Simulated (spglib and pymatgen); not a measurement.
**Li3Al2: one structure**

A powder of Li₃Al₂ is trigonal.

Simulated powder pattern, Co Kα, λ = 1.79026 Å (kinematic, ideal powder, no thermal factors, no anomalous dispersion; the 18 strongest lines at most, above 1 %, up to 2θ = 90°):

| 2θ (°) | I/Imax (%) |
|---|---|
| 21.93 | 78 |
| 27.96 | 19 |
| 30.78 | 76 |
| 44.72 | 3.1 |
| 46.34 | 100 |
| 47.63 | 93 |
| 53.02 | 40 |
| 57.78 | 12 |
| 60.17 | 8.0 |
| 67.38 | 5.5 |
| 67.86 | 12 |
| 68.64 | 31 |
| 78.05 | 10 |
| 80.13 | 3.6 |
| 84.98 | 17 |
| 87.09 | 6.2 |
| 87.81 | 34 |
| 88.75 | 17 |

### Question
Index the lines and give the lattice centring and cell parameters.

### Answer
Centring R, a = b = 4.4339 Å, c = 14.1191 Å, α = β = 90.00°, γ = 120.00°. Lines: 21.93° (0003), 27.96° (1 0 -1 1), 30.78° (0 1 -1 2), 44.72° (0006), 46.34° (0 1 -1 5), 47.63° (1 1 -2 0), 53.02° (1 1 -2 3), 57.78° (2 0 -2 2), 60.17° (1 0 -1 7), 67.38° (1 1 -2 6), 67.86° (0 1 -1 8), 68.64° (2 0 -2 5), 78.05° (1 2 -3 2), 80.13° (0 2 -2 7), 84.98° (1 0 -1 10), 87.09° (2 0 -2 8), 87.81° (1 2 -3 5), 88.75° (3 0 -3 0). The structure behind the pattern has space group R-3m, hexagonal axes (No. 166); the lines alone need not fix it.

Coordinates from mp-16506 of the Materials Project (computed, not measured). Analysis: spglib and pymatgen, 0.01 Å.
